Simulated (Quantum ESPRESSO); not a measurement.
Quadrupole interaction in Rb2ScTlBr6

```
Rb2ScTlBr6
1.0
    0.00000     5.84225     5.84225
    5.84225     0.00000     5.84225
    5.84225     5.84225     0.00000
Rb Sc Tl Br
2 1 1 6
Direct
  0.75000   0.75000   0.75000
  0.25000   0.25000   0.25000
  0.00000   0.00000   0.00000
  0.50000   0.50000   0.50000
  0.77215   0.22785   0.22785
  0.22785   0.77215   0.77215
  0.22785   0.77215   0.22785
  0.77215   0.22785   0.77215
  0.22785   0.22785   0.77215
  0.77215   0.77215   0.22785
```
The geometry is a computed Materials Project entry, not a measured one. It is Rb2ScTlBr6 in Fm-3m; whether this form has been observed was not checked. Stability against distortions was not tested. The run has no spin polarisation.

Computed: field gradients by a PBE PAW density (pw.x of a modified build of Quantum ESPRESSO, JTH datasets) with the all-electron reconstruction of Petrilli and co-workers, 20 Ha, k-mesh 4×4×4 through Γ.

| site | site symmetry | Vzz (10²¹ V/m²) | η_Q | ∣C_Q∣ (MHz) |
|---|---|---|---|---|
| Rb (atoms 1, 2) | -43m | 0 | – | 0 (⁸⁵Rb) |
| Sc (atom 3) | m-3m | 0 | – | 0 (⁴⁵Sc) |
| Tl (atom 4) | m-3m | 0 | – | – |
| Br (atoms 5, 6, 7, 8, 9, 10) | 4mm | 14.16 | 0.00 | 107 (⁷⁹Br) |

Quadrupole moments taken as inputs (sizes, barn, from the tables of PySCF and pymatgen): ⁸⁵Rb 0.276, ⁴⁵Sc 0.22, ⁷⁹Br 0.313.

Principal values are ordered |Vxx| ≤ |Vyy| ≤ |Vzz|, η = (Vxx − Vyy)/Vzz, and C_Q = eQVzz/h is given by its size. Cores are frozen. Against all-electron runs on small test molecules, this scheme's |Vzz| missed by −5 % on Br.
